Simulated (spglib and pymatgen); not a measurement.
```
K2NiF4
1.0
   -2.00107     2.00107     6.49981
    2.00107    -2.00107     6.49981
    2.00107     2.00107    -6.49981
K Ni F
2 1 4
Direct
  0.35492   0.35492   0.00000
  0.64508   0.64508   0.00000
  0.00000   0.00000   0.00000
  0.00000   0.50000   0.50000
  0.50000   0.00000   0.50000
  0.15396   0.15396   0.00000
  0.84604   0.84604   0.00000
```

Task: Give the reciprocal lattice vectors (with 2π) and the volume of the Brillouin zone.

Result: rows in 1/Å:
```
0.0000  1.5700  0.4833
1.5700  0.0000  0.4833
1.5700  1.5700  0.0000
```

Zone volume 2.383 Å⁻³.

Task: How many irreducible k-points remain of a Γ-centred 15×15×15 mesh, with time reversal?

Result: 288 of 3375.

Structure: Materials Project mp-556546, relaxed with DFT. Worked out with spglib and pymatgen to 0.01 Å.
